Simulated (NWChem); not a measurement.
```csv
,SMILES,formula,geometry optimised at
A,[F][Ti]([F])([F])[CH3],CH3F3Ti,B3LYP/6-31G* (spherical d)
B,O=S1(=O)CCCC1,C4H8O2S,B3LYP/6-31G* (spherical d)
C,C[Si](C)(C)C,C4H12Si,PBE-D3(BJ)/def2-SVP
D,C#C[C@@H](F)[SiH3],C3H5FSi,PBE-D3(BJ)/def2-SVP
```

Problem. Rank by dipole moment, lowest first, as NWChem gives it at LC-BLYP (range parameter 0.33 per bohr)/6-31G*. Flexible species stand in one conformer each, which need not be the lowest.

Solution. C (0.00 D), A (1.03 D), D (1.61 D), B (5.33 D)
